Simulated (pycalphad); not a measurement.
# Phase fractions of Zn-3.69Al (at.%)

Computed with pycalphad from the COST 507 light-alloy database (1999), at 1 atm. The database dates from 1999; later assessments differ in places, in temperatures and in the compounds included. Amounts are mole fractions of atoms. Diffusion is slow at the low end, where real alloys seldom reach equilibrium.

```json
[
 {"T (K)": "690", "liquid": "1.000", "hcp (Zn)": "-", "fcc": "-"},
 {"T (K)": "670", "liquid": "0.396", "hcp (Zn)": "0.604", "fcc": "-"},
 {"T (K)": "650", "liquid": "-", "hcp (Zn)": "0.978", "fcc": "0.022"},
 {"T (K)": "630", "liquid": "-", "hcp (Zn)": "0.968", "fcc": "0.032"},
 {"T (K)": "610", "liquid": "-", "hcp (Zn)": "0.961", "fcc": "0.039"},
 {"T (K)": "590", "liquid": "-", "hcp (Zn)": "0.954", "fcc": "0.046"},
 {"T (K)": "570", "liquid": "-", "hcp (Zn)": "0.950", "fcc": "0.050"},
 {"T (K)": "550", "liquid": "-", "hcp (Zn)": "0.975", "fcc": "0.025"},
 {"T (K)": "530", "liquid": "-", "hcp (Zn)": "0.973", "fcc": "0.027"},
 {"T (K)": "510", "liquid": "-", "hcp (Zn)": "0.970", "fcc": "0.030"},
 {"T (K)": "490", "liquid": "-", "hcp (Zn)": "0.969", "fcc": "0.031"},
 {"T (K)": "470", "liquid": "-", "hcp (Zn)": "0.967", "fcc": "0.033"},
 {"T (K)": "450", "liquid": "-", "hcp (Zn)": "0.966", "fcc": "0.034"},
 {"T (K)": "430", "liquid": "-", "hcp (Zn)": "0.965", "fcc": "0.035"},
 {"T (K)": "410", "liquid": "-", "hcp (Zn)": "0.964", "fcc": "0.036"},
 {"T (K)": "390", "liquid": "-", "hcp (Zn)": "0.964", "fcc": "0.036"},
 {"T (K)": "370", "liquid": "-", "hcp (Zn)": "0.963", "fcc": "0.037"},
 {"T (K)": "350", "liquid": "-", "hcp (Zn)": "0.963", "fcc": "0.037"},
 {"T (K)": "330", "liquid": "-", "hcp (Zn)": "0.963", "fcc": "0.037"},
 {"T (K)": "310", "liquid": "-", "hcp (Zn)": "0.963", "fcc": "0.037"}
]
```
